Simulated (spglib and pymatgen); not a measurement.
TbGaNi: a form to analyse

```yaml
crystal:
  lattice:
    - [6.88272, 0.00000, 0.00000]
    - [0.00000, 4.31657, 0.00000]
    - [0.00000, 0.00000, 7.17968]
  atoms:
    - { symbol: Tb, position: [0.02151, 0.25000, 0.19675] }
    - { symbol: Tb, position: [0.97849, 0.75000, 0.80325] }
    - { symbol: Tb, position: [0.47849, 0.75000, 0.69675] }
    - { symbol: Tb, position: [0.52151, 0.25000, 0.30325] }
    - { symbol: Ga, position: [0.17851, 0.25000, 0.58195] }
    - { symbol: Ga, position: [0.82149, 0.75000, 0.41805] }
    - { symbol: Ga, position: [0.32149, 0.75000, 0.08195] }
    - { symbol: Ga, position: [0.67851, 0.25000, 0.91805] }
    - { symbol: Ni, position: [0.79661, 0.25000, 0.59014] }
    - { symbol: Ni, position: [0.20339, 0.75000, 0.40986] }
    - { symbol: Ni, position: [0.70339, 0.75000, 0.09014] }
    - { symbol: Ni, position: [0.29661, 0.25000, 0.90986] }
```

Q: Reduce this cell to its standard setting and name the space group.

A: Orthorhombic, point group mmm, Pearson symbol oP12; the primitive cell holds 12 atoms. Sites, in one of the equivalent choices of origin:

Space group Pnma (No. 62); a = 6.8827 Å, b = 4.3166 Å, c = 7.1797 Å, α = β = γ = 90.00°

```
atom  site  symmetry       x       y       z
----  ----  --------  ------  ------  ------
Tb      4c       .m.  0.0215  0.2500  0.1967
Ga      4c       .m.  0.1785  0.2500  0.5819
Ni      4c       .m.  0.2034  0.7500  0.4099
```

The structure is the DFT-relaxed one (GGA, GGA+U or r2SCAN) of Materials Project entry mp-1103670. By spglib and pymatgen, symprec 0.01 Å.
